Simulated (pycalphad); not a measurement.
Source of the numbers: pycalphad with the COST 507 light-alloy database (1999); pressure 1 atm. The data set is of 1999 and partly superseded. Amounts are mole fractions of atoms.

Problem. Give the equilibrium state of Mg-64.82Al (wt.%) at 440 K.

Solution. ALMG_BETA, fraction 0.965, with 63.6 Al wt.%; fcc, fraction 0.035, with 97.4 Al wt.%.

Database names, with the compositions (at.%) that they take in these runs: ALMG_BETA: Al 61 Mg 39.
